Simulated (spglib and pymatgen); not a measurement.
# K₂Zn(GeO₃)₂ in C222₁

```cif
data_Ge8K8O24Zn4
_chemical_formula_sum 'K8 Zn4 Ge8 O24'
_space_group_name_H-M_alt 'C2221'
_space_group_IT_number 20
_space_group_name_Hall 'C 2c 2'
_cell_length_a 6.51075
_cell_length_b 9.90599
_cell_length_c 11.06503
_cell_angle_alpha 90.000
_cell_angle_beta 90.000
_cell_angle_gamma 90.000
loop_
_space_group_symop_operation_xyz
  'x, y, z'
  '-x, -y, z+1/2'
  'x, -y, -z'
  '-x, y, -z+1/2'
  'x+1/2, y+1/2, z'
  '-x+1/2, -y+1/2, z+1/2'
  'x+1/2, -y+1/2, -z'
  '-x+1/2, y+1/2, -z+1/2'
loop_
_atom_site_label
_atom_site_type_symbol
_atom_site_symmetry_multiplicity
_atom_site_Wyckoff_symbol
_atom_site_fract_x
_atom_site_fract_y
_atom_site_fract_z
_atom_site_occupancy
K1 K 8 c 0.10702 0.67669 0.07301 1
Zn1 Zn 4 b 0.00000 0.30881 0.25000 1
Ge1 Ge 8 c 0.15606 0.01809 0.13775 1
O1 O 8 c 0.20414 0.18848 0.16766 1
O2 O 8 c 0.12305 0.41830 0.38019 1
O3 O 4 a 0.00300 0.00000 0.00000 1
O4 O 4 b 0.00000 0.06214 0.75000 1
```

Task: Decompose the zone-centre vibrations into irreducible representations and say which are IR or Raman active.

Result: Point group 222, 22 atoms in the primitive cell, 66 modes. Γ = 15A + 18B1 + 16B2 + 17B3. Acoustic: B1 + B2 + B3. IR active: 17B1 + 15B2 + 16B3. Raman active: 15A + 17B1 + 15B2 + 16B3. Silent: none. (Labels as in phonopy's character tables, standard setting.)

Task: State what symmetry allows for the dielectric, piezoelectric and elastic tensors.

Result: 
```
Property                                                                                Value
------------------------  -------------------------------------------------------------------
Point group                                                                               222
Centre of inversion                                                                        no
Chiral (Sohncke) group                                                                    yes
Spontaneous polarisation                                                            forbidden
Dielectric tensor                                       3 independent; non-zero ε11, ε22, ε33
Piezoelectric tensor                                    3 independent; non-zero d14, d25, d36
Elastic tensor            9 independent; non-zero C11, C12, C13, C22, C23, C33, C44, C55, C66
```

(Cartesian frame: a along x, b in the xy plane; Voigt indices.)

Coordinates from mp-560398 of the Materials Project (computed, not measured). Worked out with spglib and pymatgen to 0.01 Å.
